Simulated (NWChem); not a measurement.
C2H4O3Si; SMILES C1(O[Si@@H](O)C1)=O

```xyz
10

O     -0.2566    -2.4548     0.2762
C     -0.0666    -1.3014     0.0604
C      1.2156    -0.4576     0.1031
Si     0.0669     0.9234    -0.4345
O     -0.2857     2.1881     0.5532
O     -1.0302    -0.4019    -0.3111
H      1.6582    -0.4220     1.1099
H      1.9799    -0.8270    -0.5965
H      0.1494     1.4907    -1.7938
H     -0.4485     2.0253     1.4873
```
Atoms are numbered in this order, from 1.

All runs: NWChem. Pople sets run with spherical d functions. The geometry was optimised at PBE0/def2-SVP. B3LYP is NWChem's, with the RPA form of VWN correlation. Atomic charges in e: unrestrained fits to the electrostatic potential beside Mulliken populations; buried atoms are poorly determined by the fit.

For level Hartree-Fock/6-31G*:

```
Property      Value
------------  -----
Mulliken O1   -0.53
ESP C2         0.95
Mulliken C2    0.81
Mulliken C3   -0.75
ESP Si4        1.11
Mulliken Si4   1.26
ESP O5        -0.77
Mulliken O5   -0.87
```

### Question
How do the values read with level B3LYP/def2-SVP instead?

### Answer
The Mulliken O1 comes out as -0.16 and the ESP C2 comes out as 0.85. The Mulliken C2 comes out as 0.20, the Mulliken C3 comes out as -0.27 and the ESP Si4 comes out as 0.93. The Mulliken Si4 is 0.73, the ESP O5 comes out as -0.65 and the Mulliken O5 is -0.36.
